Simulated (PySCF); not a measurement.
Gas-phase reaction: GeH₂ + 3 HF → GeHF₃ + 2 H₂

Energies from PySCF, thermal terms from the rigid-rotor harmonic-oscillator model, ideal gas at 1 bar. † marks an energy on the PBE0/def2-TZVP geometry and frequencies. All species are closed-shell singlets. Ge: all electrons, no relativistic terms. GeH₂, GeHF₃: computed as isolated molecules; such fragments, hydroxides, amides, oligomers or adducts are transient or little studied in the gas.

ωB97M-V/def2-TZVP† gives ΔH°(298 K) = -350 kJ.

Question: What do PBE0/def2-QZVP†, M06-2X/def2-TZVP†, HF/def2-TZVP† give?

Answer: PBE0/def2-QZVP†: -322 kJ; M06-2X/def2-TZVP†: -397 kJ; HF/def2-TZVP†: -346 kJ. For scale, ΔH°(298 K) is -350 kJ at this level, -373 kJ at ωB97X-V/def2-TZVP†, and runs from -439 to -322 kJ over the 20 levels computed.
